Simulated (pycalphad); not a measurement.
Source of the numbers: pycalphad with the COST 507 light-alloy database (1999); pressure 1 atm. No gas phase is included, though pure Al would boil below 2727 °C. The data set is of 1999 and partly superseded. Phase fractions are per mole of atoms. Kinetics are ignored, which matters at the lower temperatures.

### Question
Give the equilibrium state of Ta-3.21Al (at.%) at 427 °C.

### Answer
BCC_A2, fraction 0.892, with 0.36 Al at.%; SIGMA, fraction 0.108, with 26.7 Al at.%.

### Question
Give the equilibrium state of Ta-3.21Al (at.%) at 2727 °C.

### Answer
BCC_A2, fraction 0.908, with 2.0 Al at.%; LIQUID, fraction 0.092, with 15.1 Al at.%.

Database names, with the compositions (at.%) that they take in these runs: SIGMA: Ta 73 Al 27. BCC_A2 is bcc.
